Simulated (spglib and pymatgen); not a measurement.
Simulated powder pattern, Cu Kα1, λ = 1.54056 Å (kinematic, ideal powder, no thermal factors, no anomalous dispersion; the 14 strongest lines at most, above 1 %, up to 2θ = 90°):

| 2θ (°) | I/Imax (%) |
|---|---|
| 15.96 | 35 |
| 30.11 | 66 |
| 32.24 | 100 |
| 34.26 | 85 |
| 43.10 | 52 |
| 46.24 | 67 |
| 54.83 | 45 |
| 62.59 | 21 |
| 65.05 | 43 |
| 71.01 | 11 |
| 73.33 | 18 |
| 81.26 | 10 |
| 83.49 | 13 |
| 87.92 | 12 |

Task: Which structure gives this pattern?
A. Eu(AlZn)2, I4/mmm (No. 139), a = b = 4.1941 Å, c = 11.0963 Å, α = β = γ = 90.00°
B. Al2ZnSe4, I-4 (No. 82), a = b = 5.5659 Å, c = 10.9134 Å, α = β = γ = 90.00°
C. Al2ZnS4, Fd-3m, origin choice 1 (No. 227), a = b = c = 10.0086 Å, α = β = γ = 90.00°
D. Eu(ZnP)2, P-3m1 (No. 164), a = b = 4.0642 Å, c = 6.9107 Å, α = β = 90.00°, γ = 120.00°

Result: A, Eu(AlZn)2, I4/mmm (No. 139), a = b = 4.1941 Å, c = 11.0963 Å, α = β = γ = 90.00°

Other candidates: Al2ZnSe4, DFT-relaxed, Materials Project mp-7907; Eu(ZnP)2, DFT-relaxed, Materials Project mp-1069383; Al2ZnS4, DFT-relaxed, Materials Project mp-4842.

Structure: Materials Project mp-1225559, relaxed with DFT. Analysis: spglib and pymatgen, 0.01 Å.
